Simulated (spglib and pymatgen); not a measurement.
Space group P4/mmm (No. 123); a = b = 4.152 Å, c = 6.712 Å, α = β = γ = 90.00°

```json
[
 {"atom": "Tm", "site": "1a", "symmetry": "4/mmm", "x": "0.0000", "y": "0.0000", "z": "0.0000"},
 {"atom": "Ga", "site": "4i", "symmetry": "2mm.", "x": "0.0000", "y": "0.5000", "z": "0.3099"},
 {"atom": "Ga", "site": "1c", "symmetry": "4/mmm", "x": "0.5000", "y": "0.5000", "z": "0.0000"},
 {"atom": "Co", "site": "1b", "symmetry": "4/mmm", "x": "0.0000", "y": "0.0000", "z": "0.5000"}
]
```

The cell is strained by -2 % along [010]; perpendicular directions and fractional coordinates are kept.

Task: What space group results, and how do the sites split?

Result: Orthorhombic, point group mmm (order 8, from 16), Pearson symbol oP7. (No energy is implied.) Sites in one of the equivalent settings:

Space group Pmmm (No. 47); a = 4.069 Å, b = 4.152 Å, c = 6.712 Å, α = β = γ = 90.00°

```
atom  site  symmetry       x       y       z
----  ----  --------  ------  ------  ------
Tm      1a       mmm  0.0000  0.0000  0.0000
Ga      2s       mm2  0.5000  0.0000  0.3099
Ga      2r       mm2  0.0000  0.5000  0.3099
Ga      1f       mmm  0.5000  0.5000  0.0000
Co      1c       mmm  0.0000  0.0000  0.5000
```

Structure: Materials Project mp-1025257, relaxed with DFT. By spglib and pymatgen, symprec 0.01 Å.
